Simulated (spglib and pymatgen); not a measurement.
# CsTm2Cu3Se5 in Cmcm

Space group Cmcm (No. 63); a = 4.116 Å, b = 14.681 Å, c = 17.243 Å, α = β = γ = 90.00°

```tsv
atom	site	symmetry	x	y	z
Cs	4c	m2m	0.0000	0.0611	0.7500
Tm	8f	m..	0.0000	0.1924	0.0916
Cu	8f	m..	0.0000	0.4171	0.0330
Cu	4c	m2m	0.0000	0.6558	0.2500
Se	8f	m..	0.0000	0.5628	0.1121
Se	8f	m..	0.0000	0.1697	0.5698
Se	4c	m2m	0.0000	0.2381	0.2500
```

Task: List all atoms of the conventional cell.

Result: 44 atoms, in fractional coordinates:

| atom | x | y | z |
|---|---|---|---|
| Cs | 0.0000 | 0.0611 | 0.7500 |
| Cs | 0.0000 | 0.9389 | 0.2500 |
| Cs | 0.5000 | 0.4389 | 0.2500 |
| Cs | 0.5000 | 0.5611 | 0.7500 |
| Tm | 0.0000 | 0.1924 | 0.0916 |
| Tm | 0.0000 | 0.1924 | 0.4084 |
| Tm | 0.0000 | 0.8076 | 0.5916 |
| Tm | 0.0000 | 0.8076 | 0.9084 |
| Tm | 0.5000 | 0.3076 | 0.5916 |
| Tm | 0.5000 | 0.3076 | 0.9084 |
| Tm | 0.5000 | 0.6924 | 0.0916 |
| Tm | 0.5000 | 0.6924 | 0.4084 |
| Cu | 0.0000 | 0.4171 | 0.0330 |
| Cu | 0.0000 | 0.4171 | 0.4670 |
| Cu | 0.0000 | 0.5829 | 0.5330 |
| Cu | 0.0000 | 0.5829 | 0.9670 |
| Cu | 0.5000 | 0.0829 | 0.5330 |
| Cu | 0.5000 | 0.0829 | 0.9670 |
| Cu | 0.5000 | 0.9171 | 0.0330 |
| Cu | 0.5000 | 0.9171 | 0.4670 |
| Cu | 0.0000 | 0.3442 | 0.7500 |
| Cu | 0.0000 | 0.6558 | 0.2500 |
| Cu | 0.5000 | 0.1558 | 0.2500 |
| Cu | 0.5000 | 0.8442 | 0.7500 |
| Se | 0.0000 | 0.4372 | 0.6121 |
| Se | 0.0000 | 0.4372 | 0.8879 |
| Se | 0.0000 | 0.5628 | 0.1121 |
| Se | 0.0000 | 0.5628 | 0.3879 |
| Se | 0.5000 | 0.0628 | 0.1121 |
| Se | 0.5000 | 0.0628 | 0.3879 |
| Se | 0.5000 | 0.9372 | 0.6121 |
| Se | 0.5000 | 0.9372 | 0.8879 |
| Se | 0.0000 | 0.1697 | 0.5698 |
| Se | 0.0000 | 0.1697 | 0.9302 |
| Se | 0.0000 | 0.8303 | 0.0698 |
| Se | 0.0000 | 0.8303 | 0.4302 |
| Se | 0.5000 | 0.3303 | 0.0698 |
| Se | 0.5000 | 0.3303 | 0.4302 |
| Se | 0.5000 | 0.6697 | 0.5698 |
| Se | 0.5000 | 0.6697 | 0.9302 |
| Se | 0.0000 | 0.2381 | 0.2500 |
| Se | 0.0000 | 0.7619 | 0.7500 |
| Se | 0.5000 | 0.2619 | 0.7500 |
| Se | 0.5000 | 0.7381 | 0.2500 |

The structure is the DFT-relaxed one (GGA, GGA+U or r2SCAN) of Materials Project entry mp-581749. Analysis: spglib and pymatgen, 0.01 Å.
